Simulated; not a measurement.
# Converging the k-point mesh: InCl (Cm, 4 atoms in the cell)

```
CELL_PARAMETERS angstrom
      2.17425    -6.13817     0.00000
      2.17425     6.13817     0.00000
      0.00000     0.00000     4.45587
ATOMIC_POSITIONS crystal
  In 0.39030 0.60970 0.76122
  In 0.60970 0.39030 0.25000
  Cl 0.84043 0.15957 0.25000
  Cl 0.15957 0.84043 0.75000
```

Computed with LDA (PW92), default PAW files made with PBE (plane waves).

Base settings: basis.ecutwfc = 420 eV; kpoints.mp_grid.grid = 6 6 6; hamiltonian.xc = lda; hamiltonian.pseudopotentials = {kind: paw} (the program's default PAW files); scf.occupations.method = fixed.

The second cell is the first with its lattice scaled by 0.98.

Only quantities that move along the ladder and can be compared are tabulated.

The count of work is k-points × plane waves × bands × iterations; it is no time. Core times come from one kind of shared machine, to one figure; runs under 30 s give none.

The starting cell comes from a database of computed structures (which also holds hypothetical and non-ambient phases and stackings), without a prior relaxation at this level. Its lattice was rescaled by up to half a per cent. One atom was moved a little off its site on purpose. The program's pressure includes its estimate of the finite-basis (Pulay) stress.

```csv
kpoints.mp_grid.grid,free energy less the last step's (meV/atom),energy of the compressed cell less the first (meV/atom),pressure (GPa),largest difference of a force vector from the last step's (eV/Å),gap on the mesh (eV),count of work / last,core time / last (rough)
2 2 2,18.88,-23.27,-2.76,0.210,1.655,0.0049,–
3 3 2,-9.98,-28.45,-3.18,0.005,2.112,0.0065,–
3 3 3,1.22,-25.09,-2.90,0.024,1.785,0.0081,–
4 4 3,3.46,-24.18,-2.83,0.019,1.138,0.014,–
4 4 4,-0.13,-25.01,-2.90,0.007,1.399,0.019,–
5 5 4,-0.28,-25.18,-2.92,0.008,1.420,0.027,–
5 5 5,-0.12,-25.33,-2.92,0.002,1.420,0.032,–
6 6 5,-0.06,-25.26,-2.92,0.002,1.257,0.045,–
6 6 6,0.09,-25.13,-2.91,0.001,1.159,0.055,–
7 7 7,-0.02,-25.20,-2.91,0.000,1.352,0.081,–
8 8 7,-0.01,-25.19,-2.91,0.000,1.301,0.10,–
9 9 8,0.00,-25.20,-2.92,0.000,1.220,0.15,0.2
10 10 9,0.00,-25.19,-2.91,0.000,1.147,0.20,0.2
11 11 10,0.00,-25.20,-2.91,0.000,1.257,0.27,0.3
12 12 11,0.00,-25.20,-2.91,0.000,1.141,0.35,0.3
13 13 12,0.00,-25.20,-2.91,0.000,1.158,0.45,0.4
14 14 13,0.00,-25.20,-2.91,0.000,1.190,0.56,0.5
16 16 15,0.00,-25.20,-2.91,0.000,1.140,0.83,0.8
17 17 16,0.00,-25.20,-2.91,0.000,1.165,1.0,1
```

Coarsest kpoints.mp_grid.grid that holds the energy of the compressed cell less the first within 0.5 meV/atom of the last step, with all finer ones: 4 4 4, at 0.019 of the last step's count of work; the step before is off by 1.0 meV/atom.

Coarsest kpoints.mp_grid.grid that holds the pressure within 0.2 GPa of the last step, with all finer ones: 3 3 3, at 0.0081 of the last step's count of work; the step before is off by 0.26 GPa.

Coarsest kpoints.mp_grid.grid that holds the free energy within 5 meV/atom of the last step, with all finer ones: 3 3 3, at 0.0081 of the last step's count of work; the step before is off by 10.0 meV/atom.

The gap on the mesh jumps up and down from mesh to mesh; it is no smooth measure of convergence.

Keys are those of the program.
